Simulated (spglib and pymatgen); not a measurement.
Space group Pmmn, origin choice 1 (No. 59); a = 5.5433 Å, b = 15.3801 Å, c = 11.5974 Å, α = 90.00°, β = 90.00°, γ = 90.00°

```
atom  site  symmetry       x       y       z
----  ----  --------  ------  ------  ------
K       4e       m..  0.0000  0.1317  0.0611
K       4e       m..  0.0000  0.2682  0.6860
K       2a       mm2  0.0000  0.0000  0.3907
K       2a       mm2  0.0000  0.0000  0.7457
Zn      2b       mm2  0.0000  0.5000  0.0394
Bi      4e       m..  0.0000  0.3528  0.1699
Bi      4e       m..  0.0000  0.4013  0.4184
Bi      2b       mm2  0.5000  0.0000  0.1909
```

Task: Describe the stacking of atomic layers parallel to (110) and the surface mesh of an ideal cut.

Result: Surface mesh 11.597 Å × 16.349 Å, angle 90.0°, area 189.60 Å². The stacking repeats (up to a lateral shift) every 5.215 Å. Layers (atoms within 0.1 Å grouped), per mesh:

| layer | height (Å) | atoms | gap to next (Å) |
|---|---|---|---|
| 1 | 0.00 | K2 | 0.69 |
| 2 | 0.69 | K4 | 0.69 |
| 3 | 1.37 | K2 | 0.71 |
| 4 | 2.09 | K2 | 0.44 |
| 5 | 2.53 | Bi2 | 0.25 |
| 6 | 2.78 | Bi2 | 0.51 |
| 7 | 3.29 | Bi2 Zn2 | 0.51 |
| 8 | 3.81 | Bi2 | 0.25 |
| 9 | 4.06 | Bi2 | 0.44 |
| 10 | 4.50 | K2 | 0.71 |

Structure: Materials Project mp-1190467, relaxed with DFT. (spglib and pymatgen; tolerance 0.01 Å.)
